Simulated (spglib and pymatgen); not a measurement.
NaTaO3 in Cmcm

Space group Cmcm (No. 63); a = 7.7255 Å, b = 7.8077 Å, c = 7.8203 Å, α = β = γ = 90.00°

| atom | site | symmetry | x | y | z |
|---|---|---|---|---|---|
| Na | 4c | m2m | 0.0000 | 0.0118 | 0.2500 |
| Na | 4c | m2m | 0.0000 | 0.5024 | 0.2500 |
| Ta | 8d | -1 | 0.2500 | 0.2500 | 0.0000 |
| O | 8g | ..m | 0.2084 | 0.2435 | 0.2500 |
| O | 8f | m.. | 0.0000 | 0.2084 | 0.5404 |
| O | 8e | 2.. | 0.2935 | 0.0000 | 0.0000 |

Question: List all atoms of the conventional cell.

Answer: 40 atoms, in fractional coordinates:

```
atom       x       y       z
----  ------  ------  ------
Na    0.0000  0.0118  0.2500
Na    0.0000  0.9882  0.7500
Na    0.5000  0.4882  0.7500
Na    0.5000  0.5118  0.2500
Na    0.0000  0.4976  0.7500
Na    0.0000  0.5024  0.2500
Na    0.5000  0.0024  0.2500
Na    0.5000  0.9976  0.7500
Ta    0.2500  0.2500  0.0000
Ta    0.2500  0.2500  0.5000
Ta    0.2500  0.7500  0.0000
Ta    0.2500  0.7500  0.5000
Ta    0.7500  0.2500  0.0000
Ta    0.7500  0.2500  0.5000
Ta    0.7500  0.7500  0.0000
Ta    0.7500  0.7500  0.5000
O     0.2083  0.2435  0.2500
O     0.2083  0.7565  0.7500
O     0.2917  0.2565  0.7500
O     0.2917  0.7435  0.2500
O     0.7083  0.2565  0.7500
O     0.7083  0.7435  0.2500
O     0.7917  0.2435  0.2500
O     0.7917  0.7565  0.7500
O     0.0000  0.2084  0.5404
O     0.0000  0.2084  0.9596
O     0.0000  0.7916  0.0404
O     0.0000  0.7916  0.4596
O     0.5000  0.2916  0.0404
O     0.5000  0.2916  0.4596
O     0.5000  0.7084  0.5404
O     0.5000  0.7084  0.9596
O     0.2065  0.5000  0.0000
O     0.2065  0.5000  0.5000
O     0.2935  0.0000  0.0000
O     0.2935  0.0000  0.5000
O     0.7065  0.0000  0.0000
O     0.7065  0.0000  0.5000
O     0.7935  0.5000  0.0000
O     0.7935  0.5000  0.5000
```

Coordinates from mp-4699 of the Materials Project (computed, not measured). Worked out with spglib and pymatgen to 0.01 Å.
